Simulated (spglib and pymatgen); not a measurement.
# Al₂Os in I4/mmm

Space group I4/mmm (No. 139); a = 3.1553 Å, b = 3.1553 Å, c = 8.3025 Å, α = 90.00°, β = 90.00°, γ = 90.00°

| atom | site | symmetry | x | y | z |
|---|---|---|---|---|---|
| Al | 4e | 4mm | 0.0000 | 0.0000 | 0.3387 |
| Os | 2a | 4/mmm | 0.0000 | 0.0000 | 0.0000 |

Problem. Generate every atomic position in the conventional cell.

Solution. 6 atoms, in fractional coordinates:

```
atom       x       y       z
----  ------  ------  ------
Al    0.0000  0.0000  0.3387
Al    0.0000  0.0000  0.6613
Al    0.5000  0.5000  0.1613
Al    0.5000  0.5000  0.8387
Os    0.0000  0.0000  0.0000
Os    0.5000  0.5000  0.5000
```

Coordinates from mp-7188 of the Materials Project (computed, not measured). By spglib and pymatgen, symprec 0.01 Å.
